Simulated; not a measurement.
**Unnamed-code run on MnO (Fm-3m, 4 atoms in the cell): self-consistent single point**

Computed with PBE (plane waves, PAW; the unnamed code).

Input as run:

Input for the unnamed code:
```yaml
crystal:
  lattice:
    - [4.373400, 2.186700, 2.186700]
    - [2.186700, 4.373400, 2.186700]
    - [2.186700, 2.186700, 4.373400]
  atoms:
    - { symbol: Mn, position_ang: [0.000000, 0.000000, 0.000000], spin: 5.0 }
    - { symbol: Mn, position_ang: [4.373400, 4.373400, 4.373400], spin: -5.0 }
    - { symbol: O, position_ang: [2.186700, 2.186700, 2.186700] }
    - { symbol: O, position_ang: [6.560100, 6.560100, 6.560100] }
kpoints:
  mp_grid:
    grid: [7, 7, 7]
hamiltonian:
  xc: pbe
  pseudopotentials:
    kind: paw
magnetization:
  spin_polarized: true
scf:
  occupations:
    method: fermi_dirac
    width: 0.01 eV
output:
  forces: true
  eigenvalues: true
  stress: true
```

Output (repeated stretches shortened):

```
WARN basis.ecutwfc = 420 eV, the default
WARN dft: RAYON_NUM_THREADS=1 ignored (pool sized by the plan → 1); use --threads N
basis.fft_grid_basis auto: the FFT boxes are laid along the combinations [[1, 0, -1], [0, 1, -1], [0, 0, 1]] of the cell's own vectors, 3.092, 3.092 and 5.356 …
Pseudopotentials: kind: paw
Pseudopotential: Mn, paw, valence charge 15
Pseudopotential: O, paw, valence charge 6
Crystal: 4 atoms, lattice volume = 41.824 Å³
Basis set: ecut = 420 eV, 821 PW (Γ), FFT grids on a1−a3, a2−a3, a3, exchange–correlation on 48×48×72 points (8 copies of the dense FFT grid, shifted against one another)
Bands: 32, of which v1, the nominal top of the filled ones, is band 21 counted from 1 (20 counted from 0)
Symmetry: 12 space group operations
Space group: R-3m (ITA 166), of the structure as read, at distance tolerance 3.5e-5 Å
Magnetic group: BNS 166.102 (UNI 1332), of the structure as read, at distance tolerance 3.5e-5 Å
k-points: 44 of 343
Initial density: superposition of atomic densities (chi_scale 0.1, normalization cell, long waves kept (reshape's long-wave potential 0.00 eV rms))
Starting moments: Σ|m| = 10 μB on 2 of 4 sites
Starting magnetic order: antiferromagnet; a translation exchanges its spin sublattices: spin-degenerate at every k-point
Initial wavefunctions: pseudopotential atomic-orbital guess
Eigensolver: davidson
Functional: x = pbe(κ = 0.804, μ = 0.2195149727645171), c = pbe(β = 0.06672455060314922)
spin-down is spin-up translated by (0.5, 0.5, 0.5) …
SCF iter   1: F=—  HF=-8933.253066 eV  |F-HF|=—  |Δ(HF+E_count)|=         —  Δρ=8.97e-2 (↑8.97e-2 ↓8.97e-2)  dr2=1.05e1  dr2_m=1.04e-1  M=0.000 μB ∫|m|=8.852 μB  β_m=0.30  ethr=3.10e-3  ⟨swp⟩=4.2  Hψ=4935  notcnv=0  defer=3
Mixer restart at iter 1: flushing history
all-band conjugate gradients solve this SCF's bands
preconditioner: auto → none
SCF iter   2: F=—  HF=-8932.343801 eV  |F-HF|=—  |Δ(HF+E_count)|=   9.09e-1  Δρ=2.28e-2 (↑2.28e-2 ↓2.28e-2)  dr2=6.37e-1  dr2_m=3.62e-2  M=0.000 μB ∫|m|=9.084 μB  β_m=0.30  ethr=3.10e-3  ⟨swp⟩=3.1  Hψ=3207  notcnv=0  defer=216
SCF iter   3: F=—  HF=-8932.346047 eV  |F-HF|=—  |Δ(HF+E_count)|=   2.25e-3  Δρ=1.47e-2 (↑1.47e-2 ↓1.47e-2)  dr2=1.43e-1  dr2_m=3.48e-2  M=0.000 μB ∫|m|=9.011 μB  β_m=0.41  ethr=1.52e-3  ⟨swp⟩=2.2  Hψ=2139  notcnv=0  defer=215
SCF iter   4: F=—  HF=-8932.522546 eV  |F-HF|=—  |Δ(HF+E_count)|=   1.76e-1  Δρ=8.20e-3 (↑8.20e-3 ↓8.20e-3)  dr2=5.78e-2  dr2_m=9.48e-3  M=0.000 μB ∫|m|=8.999 μB  β_m=0.50  ethr=3.41e-4  ⟨swp⟩=2.0  Hψ=1677  notcnv=0  defer=215
SCF iter   5: F=—  HF=-8932.599565 eV  |F-HF|=—  |Δ(HF+E_count)|=   7.70e-2  Δρ=2.34e-3 (↑2.34e-3 ↓2.34e-3)  dr2=1.87e-3  dr2_m=1.59e-3  M=0.000 μB ∫|m|=8.971 μB  β_m=0.75  ethr=1.38e-4  ⟨swp⟩=2.9  Hψ=2674  notcnv=0  defer=216
SCF iter   6: F=—  HF=-8932.605176 eV  |F-HF|=—  |Δ(HF+E_count)|=   5.61e-3  Δρ=3.08e-4 (↑3.08e-4 ↓3.08e-4)  dr2=1.07e-4  dr2_m=1.09e-5  M=0.000 μB ∫|m|=8.963 μB  β_m=0.70  ethr=4.46e-6  ⟨swp⟩=2.2  Hψ=2725  notcnv=0  defer=216
SCF iter   7: F=—  HF=-8932.605157 eV  |F-HF|=—  |Δ(HF+E_count)|=   1.99e-5  Δρ=7.06e-5 (↑7.06e-5 ↓7.06e-5)  dr2=2.80e-6  dr2_m=1.31e-6  M=0.000 μB ∫|m|=8.963 μB  β_m=0.85  ethr=2.56e-7  ⟨swp⟩=2.1  Hψ=1928  notcnv=0  defer=216
SCF iter   8: F=—  HF=-8932.605131 eV  |F-HF|=—  |Δ(HF+E_count)|=   2.52e-5  Δρ=1.04e-5 (↑1.04e-5 ↓1.04e-5)  dr2=5.77e-8  dr2_m=2.66e-8  M=0.000 μB ∫|m|=8.963 μB  β_m=0.88  ethr=6.67e-9  ⟨swp⟩=2.0  Hψ=1933  notcnv=0  defer=216
SCF iter   9: F=-8932.605131 eV  HF=-8932.605131 eV  |F-HF|=8.69e-10  |Δ(HF+E_count)|=   1.87e-8  Δρ=1.04e-6 (↑1.04e-6 ↓1.04e-6)  dr2=1.21e-9  dr2_m=9.16e-11  M=0.000 μB ∫|m|=8.963 μB  ethr=1.37e-10  ⟨swp⟩=7.2  Hψ=6510  notcnv=0
SCF 1 converged in 9 iterations: F = -8932.605131 eV  dr2 = 1.21e-9
SCF converged after 9 iterations
Magnetization: 0.0000 μB (21.0000 up, 21.0000 down)
Absolute magnetization: 8.9644 μB (∫|ρ↑−ρ↓|, with the PAW one-centre terms)
Spin contamination: 4.6763 ħ² per cell (⟨S²⟩ above its minimum at these occupations)
Per-site moments (μB) at R_I (Å): [(4.000550664873422, 0.9020137499999994), (-4.000550664873423, 0.9020137500000002), (4.23586197690178e-16, 0.9020137500000002), (-3.5026736257420706e-16, 0.9020137499999994)]
Free energy (F): -8932.605131 eV
Harris-Foulkes:  -8932.605131 eV  (|F-HF|=8.69e-10)
Internal energy: -8932.605131 eV  (E = F + TS)
E sigma→0 (E₀):  -8932.605131 eV
Fermi energy:    14.125784 eV
--- Per-component energies (eV) ---
  E_band       = -460.338541
  E_kinetic    = 951.837648
  E_local      = -4351.617480  (includes V_loc(G=0)·N_el)
  E_nonlocal   = 605.682734
  E_hartree    = 1750.005718
  E_xc         = -370.260868
  E_vxc        = -473.085053  (∫ρ·V_xc dr)
  E_paw        = -2932.388659  (= ΣΔE_a)
  E_vpaw       = -693.175445  (= ΣTr[D̂ρ^β])
  E_aug_tail   = 0.004774  (compensation charges beyond the density's cutoff)
  E_ewald      = -4585.868999
  E_smearing   = -0.000000  (= −TS)
  E_closure    = 0.000000  (closes the sum)
  Σ components = -8932.605131   (vs F -8932.605131, Δ=0.00e0)
--- Forces (eV/Å), atoms counted from 1 ---
  atom   1  Mn    -0.00000000    -0.00000000     0.00000000
   [... zero for the other atoms too ...]
  max |Σ_I F_I| component: 2.02e-28 eV/Å
--- Stress (GPa, compression-positive) ---
        7.238813      -2.156611      -2.156611
       -2.156611       7.238813      -2.156611
       -2.156611      -2.156611       7.238813
  P = ⅓ Tr σ = 7.2388 GPa (72.388 kbar)
  The stress holds the Pulay correction. Without it, at fixed plane waves, as pw.x and ABINIT print it: P = 6.6031 GPa
--- Band table (eV; the first three rows and the last of 88) ---
  k-point 0 ↑: bands = ["-67.2293", "-62.4782", "-36.0193", "-35.9755", "-35.9755", "-31.3449", "-31.3262", "-31.3262", "-6.1314", "-5.0442", "6.0601", "8.4201", "8.4201", "10.5644", "10.5644", "10.5665", "11.5034", "11.5034", "11.7091", "12.9047", [...]
  k-point 1 ↑: bands = ["-67.2282", "-62.4769", "-36.0175", "-35.9867", "-35.9782", "-31.3426", "-31.3405", "-31.3296", "-5.9633", "-5.0388", "6.3804", "8.2819", "8.4822", "9.2545", "10.1017", "10.1017", "11.5176", "11.8266", "11.9353", "13.0277", [...]
  k-point 2 ↑: bands = ["-67.2258", "-62.4741", "-36.0136", "-36.0118", "-35.9844", "-31.3726", "-31.3372", "-31.3371", "-5.5657", "-5.0186", "7.0979", "7.6806", "7.9095", "8.5904", "9.2972", "9.5254", "11.3888", "12.0874", "12.2831", "13.2830", [...]
  k-point 43 ↓: bands = ["-67.2282", "-62.4769", "-36.0173", "-35.9868", "-35.9782", "-31.3431", "-31.3405", "-31.3296", "-5.5690", "-5.4802", "7.4655", "7.6783", "8.7887", "9.1644", "9.2789", "9.6035", "11.4591", "11.7665", "12.1313", "13.0812", [...]
```

The run converged in 9 iterations.

The starting cell has typed, rounded lattice constants, without a prior relaxation at this level. Its lattice was rescaled by a random factor within 2.5 % of one. The magnetic order is the one reached from the typed start; others were not searched systematically. With a pressure of about 7 GPa the cell is away from its equilibrium volume at this level. The unnamed code's pressure includes its estimate of the finite-basis (Pulay) stress. Without the estimate this run gives 6.60 GPa.
